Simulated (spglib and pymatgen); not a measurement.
```cif
data_Cs4F24O4Re4
_chemical_formula_sum 'Cs4 Re4 O4 F24'
_space_group_name_H-M_alt 'P21/c'
_space_group_IT_number 14
_space_group_name_Hall '-P 2ybc'
_cell_length_a 8.21828
_cell_length_b 7.27524
_cell_length_c 10.98976
_cell_angle_alpha 90.000
_cell_angle_beta 92.651
_cell_angle_gamma 90.000
loop_
_atom_site_label
_atom_site_type_symbol
_atom_site_symmetry_multiplicity
_atom_site_Wyckoff_symbol
_atom_site_fract_x
_atom_site_fract_y
_atom_site_fract_z
_atom_site_occupancy
Cs1 Cs 4 e 0.21970 0.24130 0.49950 1
Re1 Re 4 e 0.71660 0.27980 0.23710 1
O1 O 4 e 0.57870 0.26000 0.34790 1
F1 F 4 e 0.26950 0.04690 0.24650 1
F2 F 4 e 0.17230 0.55300 0.22070 1
F3 F 4 e 0.10390 0.83810 0.14920 1
F4 F 4 e 0.62280 0.08660 0.13520 1
F5 F 4 e 0.87250 0.31330 0.10920 1
F6 F 4 e 0.55990 0.39010 0.12150 1
```

### Question
Which lines does a powder of this crystal give with Fe Kα radiation (λ = 1.93735 Å)?

### Answer
Simulated powder pattern, Fe Kα, λ = 1.93735 Å (kinematic, ideal powder, no thermal factors, no anomalous dispersion; the 30 strongest lines at most, above 1 %, up to 2θ = 90°):

| 2θ (°) | d (Å) | I/Imax (%) | hkl |
|---|---|---|---|
| 20.33 | 5.489 | 11 | (002) |
| 20.50 | 5.445 | 19 | (110) |
| 25.04 | 4.469 | 6.6 | (102) |
| 27.30 | 4.105 | 46 | (200) |
| 28.57 | 3.926 | 100 | (-1 1 2) |
| 29.48 | 3.808 | 78 | (112) |
| 30.89 | 3.638 | 35 | (020) |
| 31.44 | 3.575 | 10.0 | (210) |
| 41.34 | 2.744 | 12 | (004) |
| 41.69 | 2.722 | 22 | (220) |
| 48.46 | 2.361 | 16 | (-3 1 2) |
| 49.09 | 2.332 | 17 | (-2 0 4) |
| 50.20 | 2.283 | 11 | (312) |
| 51.39 | 2.234 | 8.4 | (204) |
| 52.48 | 2.191 | 12 | (024) |
| 53.51 | 2.152 | 10 | (-1 3 2) |
| 53.94 | 2.136 | 5.6 | (214) |
| 54.06 | 2.131 | 19 | (132) |
| 57.74 | 2.006 | 7.5 | (322) |
| 58.73 | 1.975 | 5.6 | (410) |
| 59.13 | 1.963 | 10 | (-2 2 4) |
| 61.17 | 1.904 | 7.2 | (224) |
| 67.19 | 1.751 | 8.0 | (-1 1 6) |
| 67.69 | 1.739 | 5.6 | (-3 3 2) |
| 68.62 | 1.719 | 6.2 | (116) |
| 69.12 | 1.708 | 5.2 | (332) |
| 71.26 | 1.663 | 5.5 | (240) |
| 76.17 | 1.570 | 5.6 | (414) |
| 79.16 | 1.520 | 6.3 | (-3 1 6) |
| 84.03 | 1.447 | 5.5 | (-1 3 6) |

The structure is the DFT-relaxed one (GGA, GGA+U or r2SCAN) of Materials Project entry mp-557451. Analysis: spglib and pymatgen, 0.01 Å.
